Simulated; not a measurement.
Input and output of a self-consistent single point for Ca3SbP (Pm-3m, 5 atoms in the cell) (unnamed code).

Method of the run: HSE06 (plane waves, PAW; the unnamed code).

```
CELL_PARAMETERS angstrom
      5.25218     0.00000     0.00000
      0.00000     5.25218     0.00000
      0.00000     0.00000     5.25218
ATOMIC_POSITIONS crystal
  Ca 0.00000 0.50000 0.50000
  Ca 0.50000 0.00000 0.50000
  Ca 0.50000 0.50000 0.00000
  Sb 0.00000 0.00000 0.00000
  P  0.50000 0.50000 0.50000
```

Reference input (self-consistent single point, DFT, PBE0, plane waves, default PAW files): basis.ecutwfc = 420 eV; kpoints.mp_grid.grid = 3 3 3; hamiltonian.xc = pbe0; hamiltonian.pseudopotentials = {kind: paw}, with the files named one by one; scf.occupations.method = fixed. This run's input differs from it in these lines:

Input for the unnamed code:
```diff
@@ -17,3 +17,3 @@
 hamiltonian:
-  xc: pbe0
+  xc: hse06
   pseudopotentials:
```

Log, with long lists cut:

```
   [... inner SCF lines left out ...]
SCF 1 stopped early in 5 iterations: F = -12695.575252 eV  dr2 = 1.97e-6
Functional: x = pbe(κ = 0.804, μ = 0.2195149727645171) + 0.25 (exact − pbe) at short range (hse, ω = 0.20786987370883472 Å⁻¹), c = pbe(β = 0.06672455060314922); HSE06 as pw.x's `hse` composes it (authors' and Libxc's form: `xc: wpbeh`)
Exchange kernel: α = 0.2500, screened, ω = 0.2079 Å⁻¹, Wigner–Seitz truncation, v(0) = 1033.3558 eV·Å³, q-mesh 3×3×3, nearest image of the exchange supercell L = 15.76 Å, pair-density grid 24×24×24, without the augmentation charges, whose exchange [...]
SCF 2 stopped early in 7 iterations: F = -12703.045704 eV  dr2 = 1.55e-6
hybrid outer 1: dexx = +2.603e-2 eV, tail = 5.32e-5 eV
Exchange kernel: α = 0.2500, screened, ω = 0.2079 Å⁻¹, Wigner–Seitz truncation, v(0) = 1033.3558 eV·Å³, q-mesh 3×3×3, nearest image of the exchange supercell L = 15.76 Å, pair-density grid 24×24×24, without the augmentation charges, whose exchange [...]
SCF 3 converged in 4 iterations: F = -12703.045749 eV  dr2 = 8.91e-9
hybrid outer 2: dexx = +2.245e-6 eV, tail = 2.77e-8 eV, Δε = 2.12e-3 eV (about 5.71e-5 eV left of the loop's levels)
hybrid SCF converged: 2 outer / 11 inner (+5 warm-up), last move |dexx| = 2.25e-6 eV, tail = 2.77e-8 eV
Stability not checked (fock_operator)
Free energy (F): -12703.045749 eV
Frozen-core exchange: fock
Internal energy: -12703.045749 eV  (E = F + TS)
E sigma→0 (E₀):  -12703.045749 eV
Fermi energy:    6.956934 eV
--- Forces (eV/Å), atoms counted from 1 ---
  atom   1  Ca     0.00000000    -0.00000000     0.00000000
   [... zero for the other atoms too ...]
--- Stress (GPa, compression-positive) ---
        3.382717       0.000000      -0.000000
       -0.000000       3.382717       0.000000
       -0.000000       0.000000       3.382717
  P = ⅓ Tr σ = 3.3827 GPa (33.827 kbar)
  The stress holds the Pulay correction. Without it, at fixed plane waves, as pw.x and ABINIT print it: P = 3.3707 GPa
```

The run converged, with 16 iterations in all over 3 SCF loops. Against the reference run the pressure hardly changes (3.35 to 3.38 GPa) and the gap on the mesh goes from 1.792 to 1.163 eV.

The starting cell comes from a database of computed structures (which also holds hypothetical and non-ambient phases and stackings), without a prior relaxation at this level. Its lattice was rescaled by a random factor within 2.5 % of one. Spin-orbit coupling is off. With a pressure of about 3 GPa the cell is away from its equilibrium volume at this level. The unnamed code's pressure includes its estimate of the finite-basis (Pulay) stress.

Cost on one core of a shared machine: roughly 80 s.
